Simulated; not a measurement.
# Lattice dynamics of (MgS)1(CuBr)2 [001] superlattice, started as zinc blende, part 2 of 2

Task: relax (MgS)1(CuBr)2 [001] superlattice, started as zinc blende, then find its harmonic phonons.

DFT LDA, scalar-relativistic, plane waves, PAW.

So far. Step 4 (Tight relaxation): The largest force component left is 0.24 meV/Å and the pressure is 0.000 GPa, within the tolerances set. The cell now holds 21.30 Å³/atom. The relaxed cell has a, b, c = 3.974, 3.982, 16.153 Å (conventional setting).

The structure was built from a prototype and need not be the compound's stable phase.

### Step 5. Linear response at the zone centre

The zone centre is the only wavevector solved here; it holds the modes that light can see, as far as symmetry allows. The response to a homogeneous field gives the Born charges and the dielectric tensor, and its change with displacement the Raman tensors.

The input, input.yaml:

```yaml
crystal:
  lattice:
    - [2.8155393277, 2.8155393277, 0.0]
    - [-2.8097277399, 2.8097277399, 0.0]
    - [2.8126335338, 0.002905794, 8.0764769108]
  atoms:
    - { symbol: Br, position: [0.750481615, 0.749518385, 0.4990367699] }
    - { symbol: Br, position: [0.0860827447, 0.4139172553, 0.8278345107] }
    - { symbol: Cu, position: [0.3512139778, 0.6487860222, 0.2975720443] }
    - { symbol: Cu, position: [0.6745301149, 0.3254698851, 0.6509397702] }
    - { symbol: Mg, position: [-0.0182259738, 0.0182259738, 0.0364519475] }
    - { symbol: S, position: [0.4059175214, 0.0940824786, 0.1881649572] }
kpoints:
  mp_grid: { grid: [8, 8, 8] }
hamiltonian:
  xc: lda
scf:
  occupations: { method: fixed }
output:
  eigenvalues: true
phonons:
  method: dfpt
  dielectric: true
  rigid_motions: translations
  raman: true
```

Launch:

```sh
$ dft run input.yaml --threads 4 --pin off --max-ram 14336MiB --backend cpu --events-out ev --progress --plain --runs-dir out
```

Numbers of over 12 decimals in the logs are rounded to 6 here.

Log:

```text
Warning: crystal.symmetry: narrowed to the stabiliser of the run's FFT grids — unitary ops 4 → 1. A phonons.method: dfpt run fills in the rows of the dynamical matrix that it does not solve by its symmetry operations, which is exact only for operations that map its FFT grids onto themselves: filled in by any other, the frequencies could depend on the order in which like atoms are typed, or, by more than the grids' own error, on where the crystal sits among the grids' points. Excluded: 3 operations. The run can therefore solve more perturbations, solve them on more k-points, or both, and cost more. [rest of the remark cut]
Engine: dft, aarch64-unknown-linux-gnu
Pseudopotentials: kind: paw
Pseudopotential: Br, paw, valence charge 7, recommended cutoff 420 eV (normal), Br.paw
Pseudopotential: Cu, paw, valence charge 19, recommended cutoff 420 eV (normal), Cu.paw
Pseudopotential: Mg, paw, valence charge 10, recommended cutoff 420 eV (normal), Mg.paw
Pseudopotential: S, paw, valence charge 6, recommended cutoff 420 eV (normal), S.paw
Functional definition: SPW92
  exchange = slater_x
  correlation = pw_c
Crystal: 6 atoms, lattice volume = 127.784 Å³
Basis set: ecut = 420 eV, 2503 PW (Γ), exchange–correlation on 54×54×120 points (8 copies of the dense FFT grid, shifted against one another)
Bands: 41, of which v1, the nominal top of the filled ones, is band 34 counted from 1 (33 counted from 0)
Symmetry: 4 space group operations
k-points: 260 of 512 (irreducible under 1 space group operation, time reversal used)
Non-local potential: Br, projectors of the file, l = 0: 2, l = 1: 2, l = 2: 2
Non-local potential: Cu, projectors of the file, l = 0: 3, l = 1: 2, l = 2: 3, l = 3: 1
Non-local potential: Mg, projectors of the file, l = 0: 3, l = 1: 2, l = 2: 1
Non-local potential: S, projectors of the file, l = 0: 2, l = 1: 2, l = 2: 2
PAW form: soft (Blöchl's): semilocal exchange-correlation on the pseudo side does not see the compensation charge
PAW frozen core: Br, regenerated for the run's functional, and the local potential with it (the file was generated under x = pbe(κ = 0.804, μ = 0.219515), c = pbe(β = 0.066725))
PAW frozen core: Cu, regenerated for the run's functional, and the local potential with it (the file was generated under x = pbe(κ = 0.804, μ = 0.219515), c = pbe(β = 0.066725))
PAW frozen core: Mg, regenerated for the run's functional, and the local potential with it (the file was generated under x = pbe(κ = 0.804, μ = 0.219515), c = pbe(β = 0.066725))
PAW frozen core: S, regenerated for the run's functional, and the local potential with it (the file was generated under x = pbe(κ = 0.804, μ = 0.219515), c = pbe(β = 0.066725))
PAW one-centre angular grid: Br, 110 points (default); XC on 64 Gauss nodes
PAW one-centre angular grid: Cu, 590 points (default); XC on 64 Gauss nodes
[...]
Initial density: superposition of atomic densities (neutral atoms: chi_scale 0, normalization atom), corrected by the library's trained network
Initial wavefunctions: pseudopotential atomic-orbital guess
Functional: x = slater, c = lda
SCF iter   1: F=—  HF=-21274.032480 eV  |F-HF|=—  |Δ(HF+E_count)|=         —  Δρ=1.19e-2  dr2=9.75e-2  ethr=1.77e-3  ⟨swp⟩=5.0  Hψ=37616  notcnv=0  defer=1201
preconditioner: auto → Resta (q_TF=auto, 2.456 Å⁻¹)  ε∞=6.8  [insulator: Δε(μ)=0.841 eV  Ē_g=9.073 eV  n_scr=34 (ndim 8)  ℏωp=21.8 eV  f_vac=0.066  ε∞_Penn≈6.8]
SCF iter   2: F=—  HF=-21274.024836 eV  |F-HF|=—  |Δ(HF+E_count)|=   7.64e-3  Δρ=8.06e-3  dr2=6.15e-2  ethr=1.43e-4  ⟨swp⟩=2.0  Hψ=22129  notcnv=0  defer=1275
SCF iter   3: F=—  HF=-21274.008009 eV  |F-HF|=—  |Δ(HF+E_count)|=   1.68e-2  Δρ=3.17e-3  dr2=8.84e-3  ethr=9.05e-5  ⟨swp⟩=2.0  Hψ=14382  notcnv=0  defer=1300
SCF iter   4: F=—  HF=-21274.005860 eV  |F-HF|=—  |Δ(HF+E_count)|=   2.15e-3  Δρ=1.24e-3  dr2=1.40e-3  ethr=1.30e-5  ⟨swp⟩=2.0  Hψ=13905  notcnv=0  defer=1300
SCF iter   5: F=—  HF=-21274.005608 eV  |F-HF|=—  |Δ(HF+E_count)|=   2.52e-4  Δρ=6.58e-4  dr2=4.20e-4  ethr=2.06e-6  ⟨swp⟩=2.0  Hψ=18815  notcnv=0  defer=1300
SCF iter   6: F=—  HF=-21274.005526 eV  |F-HF|=—  |Δ(HF+E_count)|=   8.22e-5  Δρ=2.29e-4  dr2=6.92e-5  ethr=6.18e-7  ⟨swp⟩=2.0  Hψ=14975  notcnv=0  defer=819
SCF iter   7: F=—  HF=-21274.005526 eV  |F-HF|=—  |Δ(HF+E_count)|=   3.62e-7  Δρ=5.80e-5  dr2=4.59e-6  ethr=1.02e-7  ⟨swp⟩=2.1  Hψ=13221  notcnv=0  defer=494
SCF iter   8: F=—  HF=-21274.005528 eV  |F-HF|=—  |Δ(HF+E_count)|=   2.01e-6  Δρ=1.95e-5  dr2=5.70e-7  ethr=6.76e-9  ⟨swp⟩=2.1  Hψ=15567  notcnv=0  defer=470
SCF iter   9: F=—  HF=-21274.005528 eV  |F-HF|=—  |Δ(HF+E_count)|=   5.22e-9  Δρ=3.18e-6  dr2=1.54e-8  ethr=8.38e-10  ⟨swp⟩=2.0  Hψ=14735  notcnv=0  defer=470
SCF iter  10: F=—  HF=-21274.005528 eV  |F-HF|=—  |Δ(HF+E_count)|=   2.92e-9  Δρ=2.46e-6  dr2=6.14e-9  ethr=2.26e-11  ⟨swp⟩=2.0  Hψ=15481  notcnv=0  defer=470
SCF iter  11: F=—  HF=-21274.005528 eV  |F-HF|=—  |Δ(HF+E_count)|=  1.24e-10  Δρ=6.57e-7  dr2=4.47e-10  ethr=9.03e-12  ⟨swp⟩=2.0  Hψ=13032  notcnv=0  defer=470
SCF iter  12: F=-21274.005528 eV  HF=-21274.005528 eV  |F-HF|=3.64e-12  |Δ(HF+E_count)|=  5.09e-11  Δρ=1.28e-7  dr2=1.99e-11  ethr=1.00e-12  ⟨swp⟩=15.1  Hψ=74971  notcnv=0
SCF 1 converged in 12 iterations: F = -21274.005528 eV  dr2 = 1.99e-11
[...]
NSCF: frozen V_eff on 4 k-points
DFPT response loops at Γ: preconditioner auto → Resta (q_TF=auto, 2.456 Å⁻¹)  ε∞=8.0 (no band partly filled); β = 1.00, the filter's whole step (`scf.mixing.beta` (0.50) is not read by the response loops at its default; to damp them type it under 1.00, their step now; it binds the ground state too); Broyden in place of MSR1
── the response to a field inside a basis, on 12×12×8 k-points: an SCF that follows is theirs, and a resumed run solves both again ──
Bands: 35, of which v1, the nominal top of the filled ones, is band 34 counted from 1 (33 counted from 0)
k-points: 576
[...]
Eigensolver: Dense (576 Hₖ)
[...]
SCF 1 converged in 8 iterations: F = -21273.982443 eV  dr2 = 8.45e-11
DFPT response loops at Γ: preconditioner auto → Resta (q_TF=auto, 2.456 Å⁻¹)  ε∞=7.7 (no band partly filled); β = 1.00, the filter's whole step (`scf.mixing.beta` (0.50) is not read by the response loops at its default; to damp them type it under 1.00, their step now; it binds the ground state too); Broyden in place of MSR1
DFPT response loops at Γ: mixed as the last ones told, above
```

It took 63 min on 4 threads of Arm Neoverse V2, shared host; peak memory 7.4 GiB.

The run was cut off at the time limit after its SCF cycle had converged; no result of it is taken.

The program's message: “Warning: rende”

### Step 6. Linear response at the zone centre

The zone centre is the only wavevector solved here; it holds the modes that light can see, as far as symmetry allows. No field response is asked.

input.yaml, as its differences from that of step 5:

```diff
@@ -22,4 +22 @@
   method: dfpt
-  dielectric: true
-  rigid_motions: translations
-  raman: true
```

Log:

```text
[...]
Crystal: 6 atoms, lattice volume = 127.784 Å³
Basis set: ecut = 420 eV, 2503 PW (Γ), exchange–correlation on 54×54×120 points (8 copies of the dense FFT grid, shifted against one another)
Bands: 41, of which v1, the nominal top of the filled ones, is band 34 counted from 1 (33 counted from 0)
Symmetry: 4 space group operations
[...]
The last average, over the group as it would stand without the narrowing to the FFT grids, took up to 9.197e-6 eV/Å² of the zone centre's force constants
  ASR residual per site (eV/Å²): 1.31e-5 4.06e-5 2.48e-5 8.83e-5 1.85e-5 1.27e-5
  Γ frequencies (cm⁻¹): 0.00 0.00 0.00 37.33 39.65 56.41 64.11 102.52 107.57 130.77 138.86 160.28 191.39 216.05 221.02 342.66 374.47 435.37
  non-analytic LO–TO correction: not included (Born effective charges unavailable; polar crystals: no LO–TO splitting at Γ)
[key lines of the parts left out:]
SCF converged after 12 iterations
Free energy (F): -21274.005528 eV
Fermi energy:    6.840509 eV
```

The job ended after 11 min (4 threads; peak memory 3.9 GiB).

Numbers from this step:

- sum-rule residual before enforcement: 8.83e-5 eV/Å²
- point group: mm2
- highest optical mode at the zone centre (no LO-TO term): 435.4 cm⁻¹
- lowest optical zone-centre mode: 37.33 cm⁻¹

Without the LO-TO term. Patterns of degenerate modes are one choice out of their space. Modes at Γ, with each element's share of the kinetic energy:

```
mode  frequency (cm⁻¹)  symmetry  Br %  Cu %  Mg %  S %
   1               0.0  acoustic    47    37     7    9
   2               0.0  acoustic    47    37     7    9
   3               0.0  acoustic    47    37     7    9
   4              37.3        B2    25    75     0    0
   5              39.6        B1    39    28    21   12
   6              56.4        B1    32    55     3    9
   7              64.1        B2     4    38    26   31
   8             102.5        B2    58    16    12   13
   9             107.6        A1    11    84     1    5
  10             130.8        A1    54    40     4    2
  11             138.9        B2    66    34     0    0
  12             160.3        A1    72    26     1    0
  13             191.4        B1    30     2    68    0
  14             216.1        A1    15    12    27   46
  15             221.0        B1    52    47     1    0
  16             342.7        A1     2     0    60   38
  17             374.5        B1     0    31     0   69
  18             435.4        B2     0     0    54   46
```

Displacements in mode 4 (37.3 cm⁻¹), the largest set to 1:
```
Br1  0.46  0.46  0.00
Br2 -0.56 -0.56  0.00
Cu3  1.00  1.00  0.00
Cu4 -0.99 -0.99  0.00
Mg5  0.12  0.12  0.00
S6   0.13  0.13  0.00
```

Displacements in mode 12 (160.3 cm⁻¹), the largest set to 1:
```
Br1  0.00  0.00  1.00
Br2  0.00  0.00 -0.31
Cu3  0.00  0.00 -0.16
Cu4  0.00  0.00 -0.69
Mg5  0.00  0.00 -0.21
S6   0.00  0.00  0.13
```

Before it was imposed, the acoustic sum rule was missed by 8.8e-5 eV/Å². Small misses are needed for a sound result but don't prove that mesh and cutoff are converged. The lowest optical mode is real, 37.3 cm⁻¹.

### Step 7. Another isotope, element Br, natural mass 79.904 amu

An isotope changes the mass and not the force constants, so no new electronic calculation is needed; the shifts show which modes move this element.

The same force constants with the mass of Br changed from 79.904 to 80.916 u (phonopy, no LO-TO term). Both lists are sorted by frequency; levels can cross, so a row need not hold one and the same mode. Modes under 3 cm⁻¹ are left out. Isotope shifts, by row:

```
    q  rank  natural mass (cm⁻¹)  changed mass (cm⁻¹)
0 0 0     4                37.33                37.27
0 0 0     5                39.65                39.56
0 0 0     6                56.41                 56.3
0 0 0     7                64.11                64.09
0 0 0     8                102.5                102.1
0 0 0     9                107.6                107.5
0 0 0    10                130.8                130.3
0 0 0    11                138.9                138.3
0 0 0    12                160.3                159.6
0 0 0    13                191.4                  191
0 0 0    14                216.1                215.8
0 0 0    15                  221                220.3
0 0 0    16                342.7                342.6
0 0 0    17                374.5                374.5
0 0 0    18                435.4                435.4
```

A mode of this element alone would shift by -0.63 %. The highest zone-centre frequency without the field goes from 435.4 to 435.4 cm⁻¹ (+0.0 %). The product of the frequency ratios over all optical modes at Γ is 0.972; the product rule, (m/m′)^(3k/2) (M′/M)^(3/2) with k = 2 such atoms and M the mass of the cell, gives 0.971.

### Step 8. Another isotope, element Cu, natural mass 63.546 amu

The same for Cu, from 63.55 to 64.93 u.

A mode of this element alone would shift by -1.07 %. The highest zone-centre frequency without the field goes from 435.4 to 435.4 cm⁻¹ (+0.0 %). The product of the frequency ratios over all optical modes at Γ is 0.949; the product rule, (m/m′)^(3k/2) (M′/M)^(3/2) with k = 2 such atoms and M the mass of the cell, gives 0.949.

### Step 9. Isotope substitution, element Mg, natural mass 24.305 amu

The same for Mg, from 24.30 to 25.98 u.

The same force constants with the mass of Mg changed from 24.305 to 25.983 u (phonopy, no LO-TO term). Both lists are sorted by frequency; levels can cross, so a row need not hold one and the same mode. Modes under 3 cm⁻¹ are left out. Isotope shifts, by row:

```
    q  rank  natural mass (cm⁻¹)  changed mass (cm⁻¹)
0 0 0     4                37.33                37.32
0 0 0     5                39.65                39.37
0 0 0     6                56.41                56.35
0 0 0     7                64.11                63.53
0 0 0     8                102.5                102.1
0 0 0     9                107.6                107.5
0 0 0    10                130.8                130.6
0 0 0    11                138.9                138.8
0 0 0    12                160.3                160.2
0 0 0    13                191.4                187.1
0 0 0    14                216.1                  214
0 0 0    15                  221                  221
0 0 0    16                342.7                336.1
0 0 0    17                374.5                374.5
0 0 0    18                435.4                427.7
```

A mode of this element alone would shift by -3.28 %. The highest zone-centre frequency without the field goes from 435.4 to 427.7 cm⁻¹ (-1.8 %). The product of the frequency ratios over all optical modes at Γ is 0.911; the product rule, (m/m′)^(3k/2) (M′/M)^(3/2) with k = 1 such atoms and M the mass of the cell, gives 0.911.

### Step 10. Isotope substitution, element S, natural mass 32.06 amu

The same for S, from 32.06 to 33.97 u.

A mode of this element alone would shift by -2.85 %. The highest zone-centre frequency without the field goes from 435.4 to 429.7 cm⁻¹ (-1.3 %). The product of the frequency ratios over all optical modes at Γ is 0.924; the product rule, (m/m′)^(3k/2) (M′/M)^(3/2) with k = 1 such atoms and M the mass of the cell, gives 0.925.

### Step 11. Outcome

```
space group after relaxation (within 0.01 Å)            : Imm2
volume per atom                                         : 21.3 Å³
gap on the k-mesh                                       : 0.935 eV
highest optical mode at the zone centre (no LO-TO term) : 435 cm⁻¹
lowest optical zone-centre mode                         : 37.3 cm⁻¹
imaginary modes at Γ (the only wavevector solved)       : none
```

In words: The structure is stable against zone-centre distortions, since no mode there is imaginary; other wavevectors were not solved, so zone-boundary instabilities are untested. Without the field, the optical modes at Γ span 37 to 435 cm⁻¹. No dispersion was computed. The starting cell was built on a prototype and not taken from a measurement, so the phase need not exist. These are harmonic frequencies at zero temperature: anharmonic shifts, linewidths and thermal expansion are left out.

[Logs are printed without paths, hosts, clocks, repeated set-up lines and the standing remarks that a program may print on its own settings, such as how far it seeks lower states.]

[Hosts, paths, dates, database ids (printed as entryN), source tags and the programs' standing remarks are cut or masked in the printed files.]
